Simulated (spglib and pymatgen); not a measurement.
Total pair distribution g(r) of the ideal crystal, all pairs weighted alike, broadened by a Gaussian of σ = 0.08 Å:

```json
[
 {"r (Å)": "2.2", "g(r)": "0.00"},
 {"r (Å)": "2.3", "g(r)": "0.01"},
 {"r (Å)": "2.4", "g(r)": "0.20"},
 {"r (Å)": "2.5", "g(r)": "1.57"},
 {"r (Å)": "2.6", "g(r)": "3.68"},
 {"r (Å)": "2.7", "g(r)": "2.86"},
 {"r (Å)": "2.8", "g(r)": "0.81"},
 {"r (Å)": "2.9", "g(r)": "0.80"},
 {"r (Å)": "3.0", "g(r)": "2.37"},
 {"r (Å)": "3.1", "g(r)": "2.70"},
 {"r (Å)": "3.2", "g(r)": "2.28"},
 {"r (Å)": "3.3", "g(r)": "0.92"},
 {"r (Å)": "3.4", "g(r)": "0.22"},
 {"r (Å)": "3.5", "g(r)": "0.36"},
 {"r (Å)": "3.6", "g(r)": "0.43"},
 {"r (Å)": "3.7", "g(r)": "0.72"},
 {"r (Å)": "3.8", "g(r)": "0.95"},
 {"r (Å)": "3.9", "g(r)": "0.44"},
 {"r (Å)": "4.0", "g(r)": "0.21"},
 {"r (Å)": "4.1", "g(r)": "0.52"},
 {"r (Å)": "4.2", "g(r)": "1.29"},
 {"r (Å)": "4.3", "g(r)": "1.27"},
 {"r (Å)": "4.4", "g(r)": "0.70"},
 {"r (Å)": "4.5", "g(r)": "0.59"},
 {"r (Å)": "4.6", "g(r)": "1.08"},
 {"r (Å)": "4.7", "g(r)": "1.69"},
 {"r (Å)": "4.8", "g(r)": "1.04"},
 {"r (Å)": "4.9", "g(r)": "1.13"},
 {"r (Å)": "5.0", "g(r)": "1.48"},
 {"r (Å)": "5.1", "g(r)": "0.81"},
 {"r (Å)": "5.2", "g(r)": "0.73"},
 {"r (Å)": "5.3", "g(r)": "0.81"},
 {"r (Å)": "5.4", "g(r)": "0.62"},
 {"r (Å)": "5.5", "g(r)": "0.74"},
 {"r (Å)": "5.6", "g(r)": "1.08"},
 {"r (Å)": "5.7", "g(r)": "1.41"},
 {"r (Å)": "5.8", "g(r)": "1.56"},
 {"r (Å)": "5.9", "g(r)": "1.08"},
 {"r (Å)": "6.0", "g(r)": "0.87"}
]
```

To which candidate does the pair distribution belong?
A. TbInIr, P-62m (No. 189), a = b = 7.4554 Å, c = 3.9849 Å, α = β = 90.00°, γ = 120.00°
B. Tb3Ga8Ir3, Immm (No. 71), a = 4.2290 Å, b = 9.9208 Å, c = 12.3485 Å, α = β = γ = 90.00°
C. Tb3GaC, Pm-3m (No. 221), a = b = c = 4.8714 Å, α = β = γ = 90.00°
D. TbGaI, P-3m1 (No. 164), a = b = 4.1842 Å, c = 11.6625 Å, α = β = 90.00°, γ = 120.00°

B, Tb3Ga8Ir3, Immm (No. 71), a = 4.2290 Å, b = 9.9208 Å, c = 12.3485 Å, α = β = γ = 90.00°

Other candidates: TbGaI, DFT-relaxed, Materials Project mp-1025099; Tb3GaC, DFT-relaxed, Materials Project mp-1206878; TbInIr, DFT-relaxed, Materials Project mp-22032.

Coordinates from mp-1103954 of the Materials Project (computed, not measured). By spglib and pymatgen, symprec 0.01 Å.
